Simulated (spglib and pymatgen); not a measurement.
Total pair distribution g(r) of the ideal crystal, all pairs weighted alike, broadened by a Gaussian of σ = 0.08 Å:

```
r (Å) | g(r)
      2.0 |  0.00
      2.1 | # 0.12
      2.2 | ######### 1.07
      2.3 | ####################### 2.59
      2.4 | ################## 2.02
      2.5 | ######### 1.03
      2.6 | ## 0.26
      2.7 | ## 0.18
      2.8 | ######### 1.00
      2.9 | ############# 1.53
      3.0 | ################## 2.10
      3.1 | ############################## 3.43
      3.2 | ################### 2.17
      3.3 | #### 0.43
      3.4 |  0.02
      3.5 |  0.00
      3.6 | # 0.06
      3.7 | #### 0.48
      3.8 | ######## 0.86
      3.9 | ########## 1.10
      4.0 | #################### 2.34
      4.1 | ##################### 2.42
      4.2 | ########## 1.12
      4.3 | ### 0.29
      4.4 |  0.04
      4.5 | ## 0.20
      4.6 | ########### 1.25
      4.7 | ################## 2.07
      4.8 | ########## 1.14
      4.9 | ## 0.28
      5.0 | ### 0.40
      5.1 | ############ 1.39
      5.2 | ############ 1.39
      5.3 | ##### 0.53
      5.4 | # 0.09
      5.5 | ## 0.18
      5.6 | ########## 1.09
      5.7 | ################### 2.23
      5.8 | ################# 1.92
      5.9 | ####### 0.77
      6.0 | ## 0.19
```

To which candidate does the pair distribution belong?
(A) HoNiGe3, Cmmm (No. 65), a = 4.0509 Å, b = 21.4454 Å, c = 4.0633 Å, α = β = γ = 90.00°
(B) Ho2GaNi2, Immm (No. 71), a = 4.1663 Å, b = 5.2909 Å, c = 8.1075 Å, α = β = γ = 90.00°
(C) HoCu4Ni, P-6m2 (No. 187), a = b = 4.9090 Å, c = 4.0257 Å, α = β = 90.00°, γ = 120.00°
(D) HoNi4Au, F-43m (No. 216), a = b = c = 6.8856 Å, α = β = γ = 90.00°

A, HoNiGe3, Cmmm (No. 65), a = 4.0509 Å, b = 21.4454 Å, c = 4.0633 Å, α = β = γ = 90.00°

Other candidates: HoNi4Au, DFT-relaxed, Materials Project mp-1077340; Ho2GaNi2, DFT-relaxed, Materials Project mp-1207237; HoCu4Ni, DFT-relaxed, Materials Project mp-1223765.

The structure is the DFT-relaxed one (GGA, GGA+U or r2SCAN) of Materials Project entry mp-1079921. By spglib and pymatgen, symprec 0.01 Å.
